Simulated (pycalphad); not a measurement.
Computed with pycalphad from the COST 507 light-alloy database (1999), at 1 atm. The database dates from 1999; later assessments differ in places, in temperatures and in the compounds included. Amounts are mole fractions of atoms.

Question: Give the equilibrium state of Cu-6.252Y (wt.%) at 487 °C.

Answer: fcc, fraction 0.670, with <0.01 Y wt.%; CU6Y, fraction 0.330, with 18.3 Y wt.%.

Question: Give the equilibrium state of Cu-6.252Y (wt.%) at 967 °C.

Answer: 
```
T = 1240.00 K, P = 101325 Pa, N = 1 mol of atoms
G = -67752 J/mol, H = 30489 J/mol, S = 79.23 J/(mol K)  (SER reference)
chemical potentials (J/mol): Cu -62734, Y -173013
phase             fraction      x(Cu)       x(Y)
LIQUID              0.7151     0.9364     0.0636
FCC_A1              0.2849     1.0000   3.42e-12
```

Database names, with the compositions (at.%) that they take in these runs: CU6Y: Cu 86 Y 13. FCC_A1 is fcc.
